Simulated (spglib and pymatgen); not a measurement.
```cif
data_Co2Te4
_chemical_formula_sum 'Co2 Te4'
_space_group_name_H-M_alt 'Pnnm'
_space_group_IT_number 58
_space_group_name_Hall '-P 2 2n'
_cell_length_a 5.32210
_cell_length_b 6.39089
_cell_length_c 3.93612
_cell_angle_alpha 90.000
_cell_angle_beta 90.000
_cell_angle_gamma 90.000
loop_
_atom_site_label
_atom_site_type_symbol
_atom_site_symmetry_multiplicity
_atom_site_Wyckoff_symbol
_atom_site_fract_x
_atom_site_fract_y
_atom_site_fract_z
_atom_site_occupancy
Co1 Co 2 a 0.00000 0.00000 0.00000 1
Te1 Te 4 g 0.21977 0.36554 0.00000 1
```

Problem. How many optical modes are there at Γ, of which symmetry, and which show in IR and Raman spectra?

Solution. Point group mmm, 6 atoms in the primitive cell, 18 modes. Γ = 2Ag + 2B1g + B2g + B3g + 2Au + 2B1u + 4B2u + 4B3u. Acoustic: B1u + B2u + B3u. IR active: B1u + 3B2u + 3B3u. Raman active: 2Ag + 2B1g + B2g + B3g. Silent: 2Au. (Labels as in phonopy's character tables, standard setting.)

Problem. State what symmetry allows for the dielectric, piezoelectric and elastic tensors.

Solution. 
| Quantity | Value |
|---|---|
| Point group | mmm |
| Centre of inversion | yes |
| Chiral (Sohncke) group | no |
| Spontaneous polarisation | forbidden |
| Dielectric tensor | 3 independent; non-zero ε11, ε22, ε33 |
| Piezoelectric tensor | all zero |
| Elastic tensor | 9 independent; non-zero C11, C12, C13, C22, C23, C33, C44, C55, C66 |

(Cartesian frame: a along x, b in the xy plane; Voigt indices.)

Structure: Materials Project mp-9945, relaxed with DFT. Analysis: spglib and pymatgen, 0.01 Å.
